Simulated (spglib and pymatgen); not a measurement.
```cif
data_Ge4La2Pt4
_chemical_formula_sum 'La2 Ge4 Pt4'
_space_group_name_H-M_alt 'I4/mmm'
_space_group_IT_number 139
_space_group_name_Hall '-I 4 2'
_cell_length_a 4.45813
_cell_length_b 4.45813
_cell_length_c 10.11717
_cell_angle_alpha 90.000
_cell_angle_beta 90.000
_cell_angle_gamma 90.000
loop_
_atom_site_label
_atom_site_type_symbol
_atom_site_symmetry_multiplicity
_atom_site_Wyckoff_symbol
_atom_site_fract_x
_atom_site_fract_y
_atom_site_fract_z
_atom_site_occupancy
La1 La 2 a 0.00000 0.00000 0.00000 1
Ge1 Ge 4 e 0.00000 0.00000 0.37251 1
Pt1 Pt 4 d 0.00000 0.50000 0.25000 1
```

Which lines does a powder of this crystal give with neutron radiation (λ = 1.5401 Å)?

Simulated powder pattern, neutron, λ = 1.5401 Å (kinematic, ideal powder, no thermal factors, coherent scattering alone; the 30 strongest lines at most, above 1 %, up to 2θ = 90°):

```csv
2θ (°),I/Imax (%),hkl
17.51,16,(002)
21.76,3.1,(101)
28.28,2.8,(110)
33.27,58,(103)
33.46,100,(112)
35.45,3.8,(004)
40.42,94,(200)
44.36,11,(202)
45.95,58,(114)
46.37,1.5,(211)
49.41,25,(105)
53.32,50,(213)
54.35,1.3,(006)
54.83,7.2,(204)
58.49,50,(220)
61.56,6.4,(222)
62.38,40,(116)
65.67,32,(215)
68.98,17,(303)
69.09,60,(312)
69.87,3.6,(206)
70.29,5.0,(224)
75.02,18,(008)
77.41,53,(314)
80.02,12,(305)
82.30,1.4,(217)
83.11,28,(323)
83.94,2.9,(226)
87.41,30,(400)
88.87,60,(208)
```

The structure is the DFT-relaxed one (GGA, GGA+U or r2SCAN) of Materials Project entry mp-21057. Analysis: spglib and pymatgen, 0.01 Å.
